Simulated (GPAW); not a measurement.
**Sensitivity of a calculation on Si2Mo (P1, 3 atoms in the cell) to its settings**

```
Si2Mo
1.0
   -1.60213     1.60213     3.90809
    1.60213    -1.60213     3.90809
    1.60213     1.60213    -3.90809
Si Mo
2 1
Direct
  0.66360   0.66140   0.99993
  0.33788   0.33234   0.99598
  0.99852   0.00626   0.00409
```

Base run A: GPAW with PBE, GPAW PAW datasets PBE (gpaw-data 1.0.1), self-consistent single point.

Its settings: mode = pw; ecut = 550 eV; xc = PBE; kpts = 6 6 8; mesh shift (steps) = 0 0 0; occupations.name = methfessel-paxton; occupations.width = 0.05 eV; occupations.order = 0; nbands = -9; convergence.density = 1e-05 e/electron; symmetry.symmorphic = false; symmetry.tolerance = 0.0005; maxiter = 120.

The starting cell comes from a database of computed structures (which also holds hypothetical and non-ambient phases and stackings), without a prior relaxation at this level. Its atoms were displaced at random from the sites of space group no. 139. Spin polarisation is off. In the base run, with a pressure of about 4 GPa the cell is away from its equilibrium volume at this level.

ΔF is the free energy per atom less that of run A. A dash stands where there is no value to compare (another energy zero or no entropy term, no result, no spin, no clean gap, or a mesh too coarse for one). Absolute energies have different zeros for different potentials, functionals, Hubbard and dispersion terms and are not compared across them.

Runs:
- B: ecut: 550 eV → 1100 eV
- C: occupations.width: 0.05 eV → 0.3 eV; occupations.order: 0 → 1
- D: kpts: 6 6 8 → 5 5 7; kpts_shift: 0 0 0 → 0.5 0.5 0.5
- E: convergence.density: 1e-05 e/electron → 0.0001 e/electron; convergence.energy: default → 5e-06 eV/electron; convergence.eigenstates: default → 5e-10
- F: ecut: 550 eV → 330 eV
- G: symmetry.symmorphic: false → default; symmetry.tolerance: 0.0005 → default; symmetry: default → off
- H: dispersion: default → d3 [PBE-D3(0)]
- I: xc: PBE → PW91; potentials: GPAW PAW datasets PW91 (made by gpaw-setup) [PW91]
- J: convergence.density: 1e-05 e/electron → 1e-07 e/electron; convergence.energy: default → 5e-07 eV/electron; convergence.eigenstates: default → 4e-14
- K: mixer.beta: default → 0.05; mixer.nmaxold: default → 2
- L: convergence.density: 1e-05 e/electron → default; convergence.forces: default → 1e-05 eV/Å

| run | ΔF (meV/atom) | pressure (GPa) | largest force (eV/Å) | k-points |
|---|---|---|---|---|
| A | 0.00 | 4.32 | 0.469 | 148 |
| B | -1.23 | 4.36 | 0.469 | 148 |
| C | 0.67 | 4.29 | 0.451 | 148 |
| D | 0.16 | 4.34 | 0.485 | 88 |
| E | 0.00 | 4.32 | 0.469 | 148 |
| F | 41.2 | – | 0.468 | 148 |
| G | 0.00 | 4.32 | 0.469 | 288 |
| H | – | -0.91 | 0.484 | 148 |
| I | – | 4.56 | 0.432 | 148 |
| J | 0.00 | 4.32 | 0.469 | 148 |
| K | 0.00 | 4.32 | 0.471 | 148 |
| L | 0.00 | 4.32 | 0.469 | 148 |

Run F against A: The free energy goes up by 41.2 meV/atom and the largest force hardly changes (0.469 to 0.468 eV/Å).

Run D against A: The free energy hardly moves (within 1 meV/atom), the pressure moves little (4.32 to 4.34 GPa) and the largest force goes from 0.469 to 0.485 eV/Å.
